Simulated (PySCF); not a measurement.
Gas-phase reaction: AlF3.NH3 + 2 Al = 2 AlH + AlF3 + NH

Energies from PySCF, thermal terms from the rigid-rotor harmonic-oscillator model, ideal gas at 1 bar. † marks an energy on the PBE0/def2-TZVP geometry and frequencies; other levels use their own. CCSD(T) freezes the core. Open shells (unrestricted): Al (multiplicity 2, electronic degeneracy 6), NH (multiplicity 3); the rest are closed-shell singlets. Spin-orbit splitting is ignored; it lowers the true energy and changes the entropy of Al. B3LYP is the form with VWN-RPA correlation. Adducts (AlF3.NH3) have no counterpoise correction, and HF, PBE, BLYP, B3LYP and PBE0 lack dispersion. AlF3.NH3: computed as isolated molecules; such fragments, hydroxides, amides, oligomers or adducts are transient or little studied in the gas. CCSD(T) isn't extrapolated to the basis-set limit; its ΔH°(298 K) is 388.3 kJ in def2-SVP and 386.9 kJ in def2-TZVPP. The harmonic model lacks anharmonicity and excited electronic states, which grow with temperature; levels with a mode under 35 cm⁻¹ are left out. Soft modes under 120 cm⁻¹ make the harmonic entropy rough for AlF3.NH3.

```
level                ΔE electronic, kJ  ΔH°(298 K), kJ  ΔS°(298 K), J/K  ΔG°(1800 K), kJ
-------------------  -----------------  --------------  ---------------  ---------------
B3LYP/def2-TZVP†                   438             380              154              111
BLYP/def2-TZVP†                    429             372              154              102
CCSD(T)/def2-SVP†                  445             388              154              119
CCSD(T)/def2-TZVPP†                444             387              154              117
HF/def2-TZVP†                      350             293              154               23
PBE0/def2-QZVP†                    472             415              154              146
PBE0/def2-TZVP                     469             412              154              142
r2SCAN/def2-TZVP†                  470             413              154              143
LDA/def2-TZVP†                     556             499              154              230
```
ΔH° is lowest at HF/def2-TZVP† and highest at LDA/def2-TZVP†. No reference value is set beside these.
